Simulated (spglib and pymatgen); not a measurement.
Space group C2/m (No. 12); a = 39.4584 Å, b = 3.9894 Å, c = 11.4278 Å, α = γ = 90.00°, β = 91.67°

```csv
atom,site,symmetry,x,y,z
La,4i,m,0.1043,0.0000,0.0115
La,4i,m,0.3672,0.0000,0.3469
Dy,4i,m,0.2977,0.5000,0.0576
Dy,4i,m,0.4622,0.0000,0.2711
Dy,4i,m,0.1578,0.5000,0.3010
Dy,4i,m,0.2637,0.0000,0.3517
Dy,4i,m,0.0694,0.0000,0.3605
Dy,2a,2/m,0.0000,0.0000,0.0000
S,4i,m,0.0873,0.0000,0.7517
S,4i,m,0.1890,0.0000,0.6915
S,4i,m,0.2799,0.0000,0.5902
S,4i,m,0.4454,0.0000,0.4952
S,4i,m,0.1346,0.0000,0.4530
S,4i,m,0.0928,0.5000,0.2125
S,4i,m,0.4533,0.0000,0.0308
S,4i,m,0.3503,0.0000,0.0912
S,4i,m,0.1684,0.0000,0.1517
S,4i,m,0.0077,0.0000,0.2389
S,4i,m,0.2554,0.0000,0.1185
```

**Question.** Which reflections appear in the electron diffraction pattern down [101]?

**Answer.** one of each Friedel pair, out to 0.52 1/Å (kinematic intensities, thin crystal, no double diffraction; above 0.5 % of the strongest):

```csv
hkl,g (1/Å),d (Å),I (%)
2 0 -2,0.181,5.529,0.7
1 1 -1,0.266,3.753,8.8
1 -1 -1,0.266,3.753,8.8
4 0 -4,0.362,2.765,1.8
3 1 -3,0.369,2.707,13
3 -1 -3,0.369,2.707,13
020,0.501,1.995,100
5 1 -5,0.517,1.934,0.7
5 -1 -5,0.517,1.934,0.7
```

Structure: Materials Project mp-1197619, relaxed with DFT. By spglib and pymatgen, symprec 0.01 Å.
